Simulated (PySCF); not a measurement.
Gas-phase reaction: WF6 + HF + N → WF4NH + 3 F

Energies from PySCF (xtb for GFN2), thermal terms from the rigid-rotor harmonic-oscillator model, ideal gas at 1 bar. † marks an energy on the PBE0/def2-TZVP geometry and frequencies; other levels use their own. Open shells (unrestricted): N (multiplicity 4), F (multiplicity 2, electronic degeneracy 6); the rest are closed-shell singlets. GFN2 has no spin-polarisation term. Spin-orbit splitting is ignored; it lowers the true energy and changes the entropy of F. B3LYP is the form with VWN-RPA correlation. W: scalar-relativistic def2 core potential, no spin-orbit coupling. WF4NH: computed as isolated molecules; such fragments, hydroxides, amides, oligomers or adducts are transient or little studied in the gas. The harmonic model lacks anharmonicity and excited electronic states, which grow with temperature; levels with a mode under 35 cm⁻¹ are left out. Soft modes under 120 cm⁻¹ make the harmonic entropy rough for WF4NH.

ΔH° and ΔS° at 298 K: B3LYP/def2-TZVP† 618 kJ, 149 J/K; GFN2-xTB 494 kJ, 139 J/K; HF/def2-TZVP† 486 kJ, 149 J/K.

**Question.** With the heat capacities included, give log10 K (1 bar) at 500, 600, 1600, 1800, 2500 K from B3LYP/def2-TZVP†, GFN2-xTB, HF/def2-TZVP†.

**Answer.** 
```json
[
 {"T (K)": "500", "B3LYP/def2-TZVP†": "-56.7", "GFN2-xTB": "-44.3", "HF/def2-TZVP†": "-43.0"},
 {"T (K)": "600", "B3LYP/def2-TZVP†": "-46.0", "GFN2-xTB": "-35.7", "HF/def2-TZVP†": "-34.5"},
 {"T (K)": "1600", "B3LYP/def2-TZVP†": "-12.2", "GFN2-xTB": "-8.9", "HF/def2-TZVP†": "-7.9"},
 {"T (K)": "1800", "B3LYP/def2-TZVP†": "-10.0", "GFN2-xTB": "-7.1", "HF/def2-TZVP†": "-6.2"},
 {"T (K)": "2500", "B3LYP/def2-TZVP†": "-4.9", "GFN2-xTB": "-3.0", "HF/def2-TZVP†": "-2.1"}
]
```
